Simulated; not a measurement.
# Quick settings and what they miss: Y₂InNi₂ (P1, 10 atoms in the cell)

Self-consistent single point.

```xyz
10
Lattice="7.3377 0.0000 0.0000 0.0000 7.3377 0.0000 0.0000 0.0000 3.6506" Properties=species:S:1:pos:R:3 pbc="T T T"
Y      1.2659     5.0085     1.7902
Y      6.0104     2.4435     1.8495
Y      2.4074     1.3032     1.8445
Y      4.9743     6.0401     1.7759
In     3.6816     3.6411     0.0140
In    -0.0265    -0.0126    -0.0512
Ni     4.5662     0.8360     0.0751
Ni     2.7751     6.4674    -0.0389
Ni     6.5202     4.4575     0.0444
Ni     0.8448     2.8348    -0.0022
```

Level of theory: PBEsol, default PAW files made with PBE (plane waves).

Base settings: basis.ecutwfc = 420 eV; kpoints.mp_grid.grid = 3 3 6; kpoints.mp_grid.shift = 0.5 0.5 0.5; hamiltonian.xc = pbesol; hamiltonian.pseudopotentials = {kind: paw} (the program's default PAW files); scf.occupations.method = fermi_dirac; scf.occupations.width = 0.1 eV.

Tight run (finer mesh or higher cutoff; not a proven limit): basis.ecutwfc: 420 eV → 590 eV; kpoints.mp_grid.grid: 3 3 6 → 5 5 9; scf.convergence.dr2_threshold: default (1e-07 eV) → 1e-09 eV. It gave Fermi level (on the code's own zero) 12.99 eV; pressure -1.24 GPa; largest force (vector length) 0.682 eV/Å.

Quick runs, as changes from the base:
- A: the base itself
- B: basis.ecutwfc: 420 eV → 335 eV; kpoints.mp_grid.grid: 3 3 6 → 2 2 2; scf.occupations.method: fermi_dirac → gaussian; scf.occupations.width: 0.1 eV → 0.5 eV; scf.convergence.dr2_threshold: default (1e-07 eV) → 0.001 eV
- C: basis.ecutwfc: 420 eV → 335 eV; kpoints.mp_grid.grid: 3 3 6 → 6 6 6; scf.occupations.method: fermi_dirac → methfessel_paxton; scf.occupations.width: 0.1 eV → 0.272 eV
- D: basis.ecutwfc: 420 eV → 210 eV; kpoints.mp_grid.grid: 3 3 6 → 4 4 4

Energies are extrapolated to zero smearing width, which holds to low order in the width alone.

Dashes: time of B, D, under 30 s.

The count of work is k-points × plane waves × bands × iterations; it is no time. Core times come from one kind of shared machine and are given to one figure; runs under 30 s give none.

Pressures in the table are the program's without its Pulay estimate, at a fixed set of plane waves; the tight run's value above holds the estimate.

The starting cell comes from a database of computed structures (which also holds hypothetical and non-ambient phases and stackings), without a prior relaxation at this level. Its atoms were displaced at random from the sites of space group no. 127. Spin polarisation is off.

| run | energy less tight (meV/atom) | pressure less tight (GPa) | largest miss in a force vector (eV/Å) | count of work / tight | core time / tight (rough) |
|---|---|---|---|---|---|
| A | 9.3 | -0.02 | 0.065 | 0.11 | 0.2 |
| B | 85.0 | -1.54 | 0.281 | 0.0092 | – |
| C | 27.3 | -2.25 | 0.069 | 0.32 | 0.5 |
| D | 5383.5 | -226.58 | 0.616 | 0.054 | – |

Among the runs at the tight run's level, the energy misses run from 9.3 to 5383.5 meV/atom.

Left out of this page: 2 runs of the series outside the window shown, repeating another row's setting, or not comparable.

Keys are those of the program.
